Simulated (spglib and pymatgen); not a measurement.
Y4CdNi: one structure

```yaml
crystal:
  lattice:
    - [0.00000, 6.77158, 6.77158]
    - [6.77158, 0.00000, 6.77158]
    - [6.77158, 6.77158, 0.00000]
  atoms:
    - { symbol: Y, position: [0.15088, 0.54736, 0.15088] }
    - { symbol: Y, position: [0.15088, 0.15088, 0.54736] }
    - { symbol: Y, position: [0.15088, 0.15088, 0.15088] }
    - { symbol: Y, position: [0.54736, 0.15088, 0.15088] }
    - { symbol: Y, position: [0.31074, 0.68926, 0.68926] }
    - { symbol: Y, position: [0.31074, 0.31074, 0.68926] }
    - { symbol: Y, position: [0.68926, 0.31074, 0.31074] }
    - { symbol: Y, position: [0.68926, 0.68926, 0.31074] }
    - { symbol: Y, position: [0.68926, 0.31074, 0.68926] }
    - { symbol: Y, position: [0.31074, 0.68926, 0.31074] }
    - { symbol: Y, position: [0.93682, 0.56318, 0.56318] }
    - { symbol: Y, position: [0.93682, 0.93682, 0.56318] }
    - { symbol: Y, position: [0.56318, 0.93682, 0.93682] }
    - { symbol: Y, position: [0.56318, 0.56318, 0.93682] }
    - { symbol: Y, position: [0.56318, 0.93682, 0.56318] }
    - { symbol: Y, position: [0.93682, 0.56318, 0.93682] }
    - { symbol: Cd, position: [0.91950, 0.24150, 0.91950] }
    - { symbol: Cd, position: [0.91950, 0.91950, 0.24150] }
    - { symbol: Cd, position: [0.91950, 0.91950, 0.91950] }
    - { symbol: Cd, position: [0.24150, 0.91950, 0.91950] }
    - { symbol: Ni, position: [0.35749, 0.92753, 0.35749] }
    - { symbol: Ni, position: [0.35749, 0.35749, 0.92753] }
    - { symbol: Ni, position: [0.35749, 0.35749, 0.35749] }
    - { symbol: Ni, position: [0.92753, 0.35749, 0.35749] }
```

Give it as an XYZ file.


```xyz
24
Lattice="0.0000 6.7716 6.7716 6.7716 0.0000 6.7716 6.7716 6.7716 0.0000" Properties=species:S:1:pos:R:3 pbc="T T T"
Y      4.7282     2.0434     4.7282
Y      4.7282     4.7282     2.0434
Y      2.0434     2.0434     2.0434
Y      2.0434     4.7282     4.7282
Y      9.3348     6.7716     6.7716
Y      6.7716     6.7716     4.2084
Y      4.2084     6.7716     6.7716
Y      6.7716     6.7716     9.3348
Y      6.7716     9.3348     6.7716
Y      6.7716     4.2084     6.7716
Y      7.6272    10.1574    10.1574
Y     10.1574    10.1574    12.6875
Y     12.6875    10.1574    10.1574
Y     10.1574    10.1574     7.6272
Y     10.1574     7.6272    10.1574
Y     10.1574    12.6875    10.1574
Cd     7.8618    12.4529     7.8618
Cd     7.8618     7.8618    12.4529
Cd    12.4529    12.4529    12.4529
Cd    12.4529     7.8618     7.8618
Ni     8.7016     4.8415     8.7016
Ni     8.7016     8.7016     4.8415
Ni     4.8415     4.8415     4.8415
Ni     4.8415     8.7016     8.7016
```

The structure is the DFT-relaxed one (GGA, GGA+U or r2SCAN) of Materials Project entry mp-1207794. Analysis: spglib and pymatgen, 0.01 Å.
